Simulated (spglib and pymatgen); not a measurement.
Space group Pbam (No. 55); a = 6.888 Å, b = 11.803 Å, c = 3.799 Å, α = β = γ = 90.00°

```json
[
 {"atom": "Na", "site": "4h", "symmetry": "..m", "x": "0.4147", "y": "0.1815", "z": "0.5000"},
 {"atom": "Mg", "site": "2a", "symmetry": "..2/m", "x": "0.0000", "y": "0.0000", "z": "0.0000"},
 {"atom": "Cl", "site": "4g", "symmetry": "..m", "x": "0.1201", "y": "0.1966", "z": "0.0000"},
 {"atom": "Cl", "site": "4h", "symmetry": "..m", "x": "0.2622", "y": "0.4563", "z": "0.5000"}
]
```

### Question
Describe the stacking of atomic layers parallel to (100) and the surface mesh of an ideal cut.

### Answer
Surface mesh 3.799 Å × 11.803 Å, angle 90.0°, area 44.84 Å². The stacking repeats (up to a lateral shift) every 6.888 Å. Layers (atoms within 0.1 Å grouped), per mesh:

```json
[
 {"layer": "1", "height (Å)": "0.00", "atoms": "Cl", "formal charge": "-1", "gap to next (Å)": "0.17"},
 {"layer": "2", "height (Å)": "0.17", "atoms": "Cl", "formal charge": "-1", "gap to next (Å)": "0.81"},
 {"layer": "3", "height (Å)": "0.98", "atoms": "Cl", "formal charge": "-1", "gap to next (Å)": "0.24"},
 {"layer": "4", "height (Å)": "1.22", "atoms": "Na", "formal charge": "+1", "gap to next (Å)": "0.59"},
 {"layer": "5", "height (Å)": "1.81", "atoms": "Mg", "formal charge": "+2", "gap to next (Å)": "0.59"},
 {"layer": "6", "height (Å)": "2.39", "atoms": "Na", "formal charge": "+1", "gap to next (Å)": "0.24"},
 {"layer": "7", "height (Å)": "2.63", "atoms": "Cl", "formal charge": "-1", "gap to next (Å)": "0.81"},
 {"layer": "8", "height (Å)": "3.44", "atoms": "Cl", "formal charge": "-1", "gap to next (Å)": "0.17"},
 {"layer": "9", "height (Å)": "3.61", "atoms": "Cl", "formal charge": "-1", "gap to next (Å)": "0.81"},
 {"layer": "10", "height (Å)": "4.42", "atoms": "Cl", "formal charge": "-1", "gap to next (Å)": "0.24"},
 {"layer": "11", "height (Å)": "4.66", "atoms": "Na", "formal charge": "+1", "gap to next (Å)": "0.59"},
 {"layer": "12", "height (Å)": "5.25", "atoms": "Mg", "formal charge": "+2", "gap to next (Å)": "0.59"},
 {"layer": "13", "height (Å)": "5.84", "atoms": "Na", "formal charge": "+1", "gap to next (Å)": "0.24"},
 {"layer": "14", "height (Å)": "6.08", "atoms": "Cl", "formal charge": "-1", "gap to next (Å)": "0.81"}
]
```

With formal charges Na +1, Mg +2, Cl -1: the layers are charged, but a repeat unit that starts at layer 2 has no dipole, Tasker type II (non-polar for that cut).

Structure: Materials Project mp-28657, relaxed with DFT. Analysis: spglib and pymatgen, 0.01 Å.
